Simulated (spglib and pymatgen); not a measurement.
Simulated powder pattern, Cu Kα, λ = 1.54184 Å (kinematic, ideal powder, no thermal factors, no anomalous dispersion; the 14 strongest lines at most, above 1 %, up to 2θ = 90°):

```csv
2θ (°),I/Imax (%)
23.44,12
33.84,46
35.11,100
35.13,39
37.90,13
40.93,20
41.18,37
41.22,48
55.21,21
59.46,13
67.44,22
71.13,13
76.49,11
77.81,9.5
```

Problem. Pick the candidate that matches the pattern.
(A) Gd2Ni2Sn, Immm (No. 71), a = 4.2339 Å, b = 5.6190 Å, c = 8.5084 Å, α = β = γ = 90.00°
(B) LuNi4Sn, F-43m (No. 216), a = b = c = 6.9909 Å, α = β = γ = 90.00°
(C) LuNiSn, Pnma (No. 62), a = 6.9128 Å, b = 4.3847 Å, c = 7.5839 Å, α = β = γ = 90.00°
(D) Y2Ni2Sn, Immm (No. 71), a = 4.2715 Å, b = 5.5957 Å, c = 8.2928 Å, α = β = γ = 90.00°

Solution. C, LuNiSn, Pnma (No. 62), a = 6.9128 Å, b = 4.3847 Å, c = 7.5839 Å, α = β = γ = 90.00°

Other candidates: Y2Ni2Sn, DFT-relaxed, Materials Project mp-1068331; LuNi4Sn, DFT-relaxed, Materials Project mp-568552; Gd2Ni2Sn, DFT-relaxed, Materials Project mp-1206945.

Structure: Materials Project mp-977588, relaxed with DFT. (spglib and pymatgen; tolerance 0.01 Å.)
